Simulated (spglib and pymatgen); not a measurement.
Space group P-3m1 (No. 164); a = b = 5.7779 Å, c = 11.7410 Å, α = β = 90.00°, γ = 120.00°

```json
[
 {"atom": "Ba", "site": "2d", "symmetry": "3m.", "x": "0.3333", "y": "0.6667", "z": "0.4056"},
 {"atom": "Ba", "site": "2d", "symmetry": "3m.", "x": "0.6667", "y": "0.3333", "z": "0.2100"},
 {"atom": "Ba", "site": "1a", "symmetry": "-3m.", "x": "0.0000", "y": "0.0000", "z": "0.0000"},
 {"atom": "V", "site": "1b", "symmetry": "-3m.", "x": "0.0000", "y": "0.0000", "z": "0.5000"},
 {"atom": "V", "site": "2d", "symmetry": "3m.", "x": "0.3333", "y": "0.6667", "z": "0.0917"},
 {"atom": "V", "site": "2c", "symmetry": "3m.", "x": "0.0000", "y": "0.0000", "z": "0.2766"},
 {"atom": "O", "site": "6i", "symmetry": ".m.", "x": "0.3000", "y": "0.1500", "z": "0.3995"},
 {"atom": "O", "site": "6i", "symmetry": ".m.", "x": "0.1664", "y": "0.3328", "z": "0.1998"},
 {"atom": "O", "site": "3e", "symmetry": ".2/m.", "x": "0.0000", "y": "0.5000", "z": "0.0000"}
]
```

Problem. Do the factor-group analysis of the Γ-point phonons.

Solution. Point group -3m, 25 atoms in the primitive cell, 75 modes. Γ = 8A1g + 2A2g + 10Eg + 3A1u + 12A2u + 15Eu. Acoustic: A2u + Eu. IR active: 11A2u + 14Eu. Raman active: 8A1g + 10Eg. Silent: 2A2g + 3A1u. (Labels as in phonopy's character tables, standard setting.)

The structure is the DFT-relaxed one (GGA, GGA+U or r2SCAN) of Materials Project entry mp-19150. Analysis: spglib and pymatgen, 0.01 Å.
